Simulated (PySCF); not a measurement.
Gas-phase reaction: 2 (CH3)3SiH = 2 H3SiCCH + 6 H + C2H6

Computed with PySCF (xtb for GFN2) and rigid-rotor harmonic-oscillator thermochemistry at 1 bar. † marks an energy on the PBE0/def2-TZVP geometry and frequencies; other levels use their own. MP2 and CCSD(T) freeze the core. 6-31G* has spherical d functions here. Open shells (unrestricted): H (multiplicity 2); the rest are closed-shell singlets. GFN2 has no spin-polarisation term. B3LYP is the form with VWN-RPA correlation. MP2 isn't extrapolated to the basis-set limit. CCSD(T) isn't extrapolated to the basis-set limit.

```
level               ΔH°(298 K), kJ
------------------  --------------
B3LYP/6-31G*                  1984
BLYP/def2-TZVP†                  …
CCSD(T)/def2-SVP†                …
GFN2-xTB                      2012
MP2/def2-SVP†                 1843
PBE0/def2-SVP†                2005
ωB97M-V/def2-TZVP†               …
```

### Question
What belongs in the gaps?

### Answer

- BLYP/def2-TZVP†, ΔH°(298 K), kJ: 1885
- CCSD(T)/def2-SVP†, ΔH°(298 K), kJ: 1895
- ωB97M-V/def2-TZVP†, ΔH°(298 K), kJ: 2008
